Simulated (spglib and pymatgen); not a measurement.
# Ca(GeRu)2 in I4/mmm

```cif
data_Ca2Ge4Ru4
_chemical_formula_sum 'Ca2 Ge4 Ru4'
_space_group_name_H-M_alt 'I4/mmm'
_space_group_IT_number 139
_space_group_name_Hall '-I 4 2'
_cell_length_a 4.26115
_cell_length_b 4.26115
_cell_length_c 9.96878
_cell_angle_alpha 90.000
_cell_angle_beta 90.000
_cell_angle_gamma 90.000
loop_
_atom_site_label
_atom_site_type_symbol
_atom_site_symmetry_multiplicity
_atom_site_Wyckoff_symbol
_atom_site_fract_x
_atom_site_fract_y
_atom_site_fract_z
_atom_site_occupancy
Ca1 Ca 2 a 0.00000 0.00000 0.00000 1
Ge1 Ge 4 e 0.00000 0.00000 0.36627 1
Ru1 Ru 4 d 0.00000 0.50000 0.25000 1
```

Q: Describe the stacking of atomic layers parallel to (001) and the surface mesh of an ideal cut.

A: Surface mesh 4.261 Å × 4.261 Å, angle 90.0°, area 18.16 Å². The stacking repeats (up to a lateral shift) every 4.984 Å. Layers (atoms within 0.1 Å grouped), per mesh:

```tsv
layer	height (Å)	atoms	gap to next (Å)
1	0.00	Ca	1.33
2	1.33	Ge	1.16
3	2.49	Ru2	1.16
4	3.65	Ge	1.33
```

The structure is the DFT-relaxed one (GGA, GGA+U or r2SCAN) of Materials Project entry mp-19791. By spglib and pymatgen, symprec 0.01 Å.
